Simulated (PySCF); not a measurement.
Gas-phase reaction: 2 (CH3)3SiH = 2 vinylsilane + C2H2 (acetylene) + 3 H2

Computed with PySCF and rigid-rotor harmonic-oscillator thermochemistry at 1 bar. † marks an energy on the PBE0/def2-TZVP geometry and frequencies; other levels use their own. 6-31G* has spherical d functions here. All species are closed-shell singlets. The harmonic model lacks anharmonicity and excited electronic states, which grow with temperature; levels with a mode under 35 cm⁻¹ are left out. Internal rotation in (CH3)3SiH, vinylsilane is treated as a harmonic vibration of one conformer, which makes the entropy rough.

| level | ΔE electronic, kJ | ΔH°(298 K), kJ | ΔS°(298 K), J/K | ΔG°(1200 K), kJ |
|---|---|---|---|---|
| BLYP/def2-TZVP† | 710 | 610 | 501 | -11 |
| HF/6-31G* | 813 | 708 | 499 | 89 |
| M06-2X/def2-TZVP† | 828 | 728 | 501 | 107 |
| PBE/def2-TZVP† | 829 | 729 | 501 | 109 |
| PBE0/def2-TZVP | 881 | 781 | 501 | 161 |
| ωB97M-V/def2-TZVP† | 843 | 743 | 501 | 122 |
ΔH° is lowest at BLYP/def2-TZVP† and highest at PBE0/def2-TZVP. No reference value is set beside these.
